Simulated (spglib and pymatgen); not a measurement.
LiGaPt in P6₃/mmc

Space group P6₃/mmc (No. 194); a = 4.203 Å, b = 4.203 Å, c = 5.420 Å, α = 90.00°, β = 90.00°, γ = 120.00°

| atom | site | symmetry | x | y | z |
|---|---|---|---|---|---|
| Li | 2d | -6m2 | 0.6667 | 0.3333 | 0.2500 |
| Ga | 2c | -6m2 | 0.3333 | 0.6667 | 0.2500 |
| Pt | 2a | -3m. | 0.0000 | 0.0000 | 0.0000 |

### Question
Generate every atomic position in the conventional cell.

### Answer
6 atoms, in fractional coordinates:

```csv
atom,x,y,z
Li,0.3333,0.6667,0.7500
Li,0.6667,0.3333,0.2500
Ga,0.3333,0.6667,0.2500
Ga,0.6667,0.3333,0.7500
Pt,0.0000,0.0000,0.0000
Pt,0.0000,0.0000,0.5000
```

Coordinates from mp-1207369 of the Materials Project (computed, not measured). By spglib and pymatgen, symprec 0.01 Å.
